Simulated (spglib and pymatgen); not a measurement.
## PrBrO structure problem

```
PrBrO
1.0
    4.09254     0.00000     0.00000
    0.00000     4.09254     0.00000
    0.00000     0.00000     7.64334
Pr Br O
2 2 2
Cartesian
  2.04627   0.00000   1.19198
  0.00000   2.04627   6.45136
  2.04627   0.00000   4.91536
  0.00000   2.04627   2.72798
  0.00000   0.00000   0.00000
  2.04627   2.04627   0.00000
```

### Question
Compute the reciprocal basis b1, b2, b3 (a_i·b_j = 2π δ_ij).

### Answer
rows in 1/Å:
```
1.5353  0.0000  0.0000
0.0000  1.5353  0.0000
0.0000  0.0000  0.8220
```

Zone volume 1.938 Å⁻³.

### Question
Reduce the Γ-centred 8×8×6 Monkhorst–Pack mesh by symmetry and time reversal: how many points are left?

### Answer
60 of 384.

The structure is the DFT-relaxed one (GGA, GGA+U or r2SCAN) of Materials Project entry mp-975666. Analysis: spglib and pymatgen, 0.01 Å.
